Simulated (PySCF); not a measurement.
Gas-phase reaction: 6 SiHF₂ → Si₂H₆ + Si + 3 SiF₄

Energies from PySCF, thermal terms from the rigid-rotor harmonic-oscillator model, ideal gas at 1 bar. † marks an energy on the PBE0/def2-TZVP geometry and frequencies. MP2 and CCSD(T) freeze the core. Open shells (unrestricted): SiHF₂ (multiplicity 2), Si (multiplicity 3, electronic degeneracy 9); the rest are closed-shell singlets. Spin-orbit splitting is ignored; it lowers the true energy and changes the entropy of Si. SiHF₂: computed as isolated molecules; such fragments, hydroxides, amides, oligomers or adducts are transient or little studied in the gas. MP2 isn't extrapolated to the basis-set limit; its ΔH°(298 K) is -771.8 kJ in def2-SVP and -762.5 kJ in def2-TZVPP. CCSD(T) isn't extrapolated to the basis-set limit; its ΔH°(298 K) is -793.0 kJ in def2-SVP and -793.9 kJ in def2-TZVPP. The harmonic model lacks anharmonicity and excited electronic states, which grow with temperature; levels with a mode under 35 cm⁻¹ are left out. Internal rotation in Si₂H₆ is treated as a harmonic vibration of one conformer, which makes the entropy rough.

ΔH° and ΔS° at 298 K: CCSD(T)/def2-SVP† -793 kJ, -338 J/K; CCSD(T)/def2-TZVPP† -794 kJ, -338 J/K; HF/def2-TZVP† -641 kJ, -338 J/K; M06-2X/def2-TZVP† -723 kJ, -338 J/K; MP2/def2-TZVPP† -762 kJ, -338 J/K.

Task: With the heat capacities included, give log10 K (1 bar) at 800, 1000, 1200, 2000, 2500 K from CCSD(T)/def2-SVP†, CCSD(T)/def2-TZVPP†, HF/def2-TZVP†, M06-2X/def2-TZVP†, MP2/def2-TZVPP†.

Result: 
```csv
T (K),CCSD(T)/def2-SVP†,CCSD(T)/def2-TZVPP†,HF/def2-TZVP†,M06-2X/def2-TZVP†,MP2/def2-TZVPP†
800,34.5,34.6,24.6,29.9,32.5
1000,24.3,24.4,16.4,20.6,22.7
1200,17.6,17.6,11.0,14.5,16.2
2000,4.3,4.3,0.3,2.4,3.5
2500,0.4,0.4,-2.8,-1.1,-0.2
```
